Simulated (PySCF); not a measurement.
C2H6O2Si2, SMILES C1O[SiH2][SiH2]OC=1.

Geometry: B3LYP-D3(BJ)/def2-SVP. The structure was generated by enumeration, and PubChem lists no compound with its InChIKey, so it may never have been made.

All values below come from PBE/def2-TZVP (PySCF).

Symmetry labels are those of the subgroup C2 that the program uses (full group C2).

Problem. List the valence orbital energies around the gap with their symmetry. (An estimate is asked for; the answer gives what the named calculation found.)

Solution. 
| orbital | symmetry | energy (eV) |
|---|---|---|
| HOMO−7 | B | -10.13 |
| HOMO−6 | A | -9.50 |
| HOMO−5 | A | -8.75 |
| HOMO−4 | B | -8.70 |
| HOMO−3 | B | -8.57 |
| HOMO−2 | A | -7.92 |
| HOMO−1 | A | -6.43 |
| HOMO | B | -5.11 |
| LUMO | A | -1.73 |
| LUMO+1 | B | -0.70 |
| LUMO+2 | A | -0.22 |
| LUMO+3 | B | -0.02 |
